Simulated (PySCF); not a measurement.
Gas-phase reaction: GaH3 + NH2 + H → GaH3.NH3

Method: PySCF energies (xtb for GFN2) plus ideal-gas RRHO corrections (1 bar). † marks an energy on the PBE0/def2-TZVP geometry and frequencies; other levels use their own. CCSD(T) freezes the core. 6-31G* has spherical d functions here. Open shells (unrestricted): NH2 (multiplicity 2), H (multiplicity 2); the rest are closed-shell singlets. GFN2 has no spin-polarisation term. B3LYP is the form with VWN-RPA correlation. Ga: all electrons, no relativistic terms. Adducts (GaH3.NH3) have no counterpoise correction, and HF, PBE, BLYP, B3LYP and PBE0 lack dispersion. GaH3, GaH3.NH3: computed as isolated molecules; such fragments, hydroxides, amides, oligomers or adducts are transient or little studied in the gas. CCSD(T) isn't extrapolated to the basis-set limit; its ΔH°(298 K) is -527.1 kJ in def2-SVP and -532.4 kJ in def2-TZVPP. The harmonic model lacks anharmonicity and excited electronic states, which grow with temperature; levels with a mode under 35 cm⁻¹ are left out. Soft modes under 120 cm⁻¹ make the harmonic entropy rough for GaH3.NH3.

ΔH° and ΔS° at 298 K: B3LYP/6-31G* -523 kJ, -244 J/K; B3LYP/def2-TZVP† -513 kJ, -244 J/K; CCSD(T)/def2-TZVPP† -532 kJ, -244 J/K; GFN2-xTB -672 kJ, -243 J/K; HF/def2-TZVP† -383 kJ, -244 J/K.

Q: With the heat capacities included, give log10 K (1 bar) at 600, 800, 1000, 1800, 2500 K from B3LYP/6-31G*, B3LYP/def2-TZVP†, CCSD(T)/def2-TZVPP†, GFN2-xTB, HF/def2-TZVP†.

A: 
```csv
T (K),B3LYP/6-31G*,B3LYP/def2-TZVP†,CCSD(T)/def2-TZVPP†,GFN2-xTB,HF/def2-TZVP†
600,32.7,31.8,33.5,45.7,20.5
800,21.2,20.5,21.8,31.0,12.1
1000,14.4,13.8,14.8,22.2,7.1
1800,2.3,2.0,2.5,6.7,-1.8
2500,-1.9,-2.1,-1.7,1.3,-4.8
```
